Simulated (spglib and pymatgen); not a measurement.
Space group P2₁/c (No. 14); a = 9.8490 Å, b = 7.3585 Å, c = 9.8058 Å, α = γ = 90.00°, β = 117.66°

```tsv
atom	site	symmetry	x	y	z
Cu	4e	1	0.0585	0.2756	0.4424
Cu	4e	1	0.8103	0.2550	0.1875
Cu	4e	1	0.3158	0.2241	0.1843
Cu	4e	1	0.4295	0.7432	0.0672
Cu	4e	1	0.1909	0.9095	0.0624
Sn	4e	1	0.0710	0.0949	0.2148
Sn	4e	1	0.1841	0.5518	0.0642
Sn	4e	1	0.3238	0.4160	0.4231
Sn	4e	1	0.5430	0.4077	0.1693
```

Task: Expand the sites to the full conventional cell.

Result: 36 atoms, in fractional coordinates:

```
atom       x       y       z
----  ------  ------  ------
Cu    0.0585  0.2244  0.9424
Cu    0.0585  0.2756  0.4424
Cu    0.9415  0.7244  0.5576
Cu    0.9415  0.7756  0.0576
Cu    0.1897  0.7450  0.8125
Cu    0.1897  0.7550  0.3125
Cu    0.8103  0.2450  0.6875
Cu    0.8103  0.2550  0.1875
Cu    0.3158  0.2241  0.1843
Cu    0.3158  0.2759  0.6843
Cu    0.6842  0.7241  0.3157
Cu    0.6842  0.7759  0.8157
Cu    0.4295  0.7432  0.0672
Cu    0.4295  0.7568  0.5672
Cu    0.5705  0.2432  0.4328
Cu    0.5705  0.2568  0.9328
Cu    0.1909  0.5905  0.5624
Cu    0.1909  0.9095  0.0624
Cu    0.8091  0.0905  0.9376
Cu    0.8091  0.4095  0.4376
Sn    0.0710  0.0949  0.2148
Sn    0.0710  0.4051  0.7148
Sn    0.9290  0.5949  0.2852
Sn    0.9290  0.9051  0.7852
Sn    0.1841  0.5518  0.0642
Sn    0.1841  0.9482  0.5642
Sn    0.8159  0.0518  0.4358
Sn    0.8159  0.4482  0.9358
Sn    0.3238  0.0840  0.9231
Sn    0.3238  0.4160  0.4231
Sn    0.6762  0.5840  0.5769
Sn    0.6762  0.9160  0.0769
Sn    0.4570  0.5923  0.8307
Sn    0.4570  0.9077  0.3307
Sn    0.5430  0.0923  0.6693
Sn    0.5430  0.4077  0.1693
```

Coordinates from mp-845 of the Materials Project (computed, not measured). Worked out with spglib and pymatgen to 0.01 Å.
